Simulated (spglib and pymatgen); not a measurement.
**Tb4Se3N2: one structure**

The cell below is in an arbitrary setting: basis, origin, orientation and order of atoms are not standard.

```xyz
9
Lattice="6.6671 -1.9687 0.0000 13.3342 0.0000 0.0000 -19.9252 0.0000 7.9267" Properties=species:S:1:pos:R:3 pbc="T T T"
N    -12.8061    -0.2762     6.5389
N      1.3466    -0.2762     0.7971
Se    -2.0216    -0.2762     1.8559
Se    -5.7298    -0.2762     3.6680
Se    -9.4379    -0.2762     5.4801
Tb     6.7276    -0.2762     0.8093
Tb    -0.8290    -0.2762     4.8665
Tb    -4.8529    -0.2762     6.5267
Tb     2.7037    -0.2762     2.4695
```

Q: Reduce this cell to its standard setting and name the space group.

A: Monoclinic, point group 2/m, Pearson symbol mS18; the primitive cell holds 9 atoms. Sites, in one of the equivalent choices of origin:

Space group C2/m (No. 12); a = 13.3342 Å, b = 3.9373 Å, c = 10.3089 Å, α = 90.00°, β = 129.74°, γ = 90.00°

| atom | site | symmetry | x | y | z |
|---|---|---|---|---|---|
| Tb | 4i | m | 0.0577 | 0.5000 | 0.3488 |
| Tb | 4i | m | 0.2560 | 0.5000 | 0.1394 |
| Se | 4i | m | 0.1651 | 0.0000 | 0.2714 |
| Se | 2c | 2/m | 0.5000 | 0.5000 | 0.5000 |
| N | 4i | m | 0.3517 | 0.0000 | 0.1378 |

Structure: Materials Project mp-30291, relaxed with DFT. (spglib and pymatgen; tolerance 0.01 Å.)
